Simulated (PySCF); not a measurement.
Gas-phase reaction: CCl₂ + 2 HCl → CH₂Cl + 3 Cl

Computed with PySCF (xtb for GFN2) and rigid-rotor harmonic-oscillator thermochemistry at 1 bar. † marks an energy on the PBE0/def2-TZVP geometry and frequencies; other levels use their own. CCSD(T) freezes the core. 6-31G* has spherical d functions here. Open shells (unrestricted): CH₂Cl (multiplicity 2), Cl (multiplicity 2, electronic degeneracy 6); the rest are closed-shell singlets. GFN2 has no spin-polarisation term. Spin-orbit splitting is ignored; it lowers the true energy and changes the entropy of Cl. CH₂Cl: computed as isolated molecules; such fragments, hydroxides, amides, oligomers or adducts are transient or little studied in the gas. CCSD(T) isn't extrapolated to the basis-set limit; its ΔH°(298 K) is 352.2 kJ in def2-SVP and 414.4 kJ in def2-TZVPP. The harmonic model lacks anharmonicity and excited electronic states, which grow with temperature; levels with a mode under 35 cm⁻¹ are left out. Warning, large T1 diagnostic: CCl₂ (CCSD(T)/def2-SVP†, CCSD(T)/def2-TZVPP†). Warning, point group unlike the PBE0 one: CH₂Cl (HF/6-31G*).

ΔH° and ΔS° at 298 K: BLYP/def2-TZVP† 424 kJ, 113 J/K; CCSD(T)/def2-SVP† 352 kJ, 113 J/K; CCSD(T)/def2-TZVPP† 414 kJ, 113 J/K; GFN2-xTB 481 kJ, 118 J/K; HF/6-31G* 85 kJ, 115 J/K.

### Question
With the heat capacities included, give log10 K (1 bar) at 500, 600, 1600, 1800, 2000 K from BLYP/def2-TZVP†, CCSD(T)/def2-SVP†, CCSD(T)/def2-TZVPP†, GFN2-xTB, HF/6-31G*.

### Answer
| T (K) | BLYP/def2-TZVP† | CCSD(T)/def2-SVP† | CCSD(T)/def2-TZVPP† | GFN2-xTB | HF/6-31G* |
|---|---|---|---|---|---|
| 500 | -38.4 | -30.9 | -37.4 | -44.0 | -2.9 |
| 600 | -31.0 | -24.7 | -30.1 | -35.7 | -1.4 |
| 1600 | -7.7 | -5.3 | -7.4 | -9.3 | 3.4 |
| 1800 | -6.1 | -4.0 | -5.8 | -7.5 | 3.8 |
| 2000 | -4.8 | -3.0 | -4.6 | -6.0 | 4.1 |
